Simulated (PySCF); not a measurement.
Gas-phase reaction: InI + 2 Cl = InCl + ICl

Method: PySCF energies plus ideal-gas RRHO corrections (1 bar). † marks an energy on the PBE0/def2-TZVP geometry and frequencies. CCSD(T) freezes the core. Open shells (unrestricted): Cl (multiplicity 2); the rest are closed-shell singlets. Spin-orbit splitting is ignored; it lowers the true energy and changes the entropy of Cl. I, In: scalar-relativistic def2 core potential, no spin-orbit coupling. CCSD(T) isn't extrapolated to the basis-set limit.

| level | ΔH°(298 K), kJ |
|---|---|
| BLYP/def2-TZVP† | -317 |
| CCSD(T)/def2-SVP† | ___ |
| CCSD(T)/def2-TZVPP† | -295 |
| PBE/def2-TZVP† | ___ |
| r2SCAN/def2-TZVP† | -324 |
| ωB97M-V/def2-TZVP† | ___ |

Task: Fill in the missing entries.

Result: 
- CCSD(T)/def2-SVP†, ΔH°(298 K), kJ: -239
- PBE/def2-TZVP†, ΔH°(298 K), kJ: -344
- ωB97M-V/def2-TZVP†, ΔH°(298 K), kJ: -330
